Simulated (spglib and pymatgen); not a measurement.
## Ba2YCu3PbO7: a form to analyse

```
Ba2YCu3PbO7
1.0
   14.40419    -1.94196     0.00000
   14.40419     1.94196     0.00000
   -0.47929     0.00000     3.87565
Ba Y Cu Pb O
2 1 3 1 7
Cartesian
 12.16936   0.00000   1.66699
 19.52768   0.00000   2.64001
 15.83240   0.00000   2.16738
 24.02380   0.00000   3.17121
  0.03419   0.00000   0.00771
  3.29852   0.00000   0.44760
  8.11793   0.00000   1.10406
 -0.01848   0.00000   1.96875
 14.62927   0.00000   0.03662
  2.86210   0.00000   2.36221
 17.49979   0.00000   0.42055
  5.93910   0.00000   0.76203
 25.78824   0.00000   3.59110
 22.26160   0.00000   2.58878
```

Compute the reciprocal basis b1, b2, b3 (a_i·b_j = 2π δ_ij).

rows in 1/Å:
```
 0.2181  -1.6177   0.0270
 0.2181   1.6177   0.0270
 0.0000   0.0000   1.6212
```

Zone volume 1.144 Å⁻³.

Reduce the Γ-centred 11×11×11 Monkhorst–Pack mesh by symmetry and time reversal: how many points are left?

366 of 1331.

Structure: Materials Project mp-1228257, relaxed with DFT. Worked out with spglib and pymatgen to 0.01 Å.
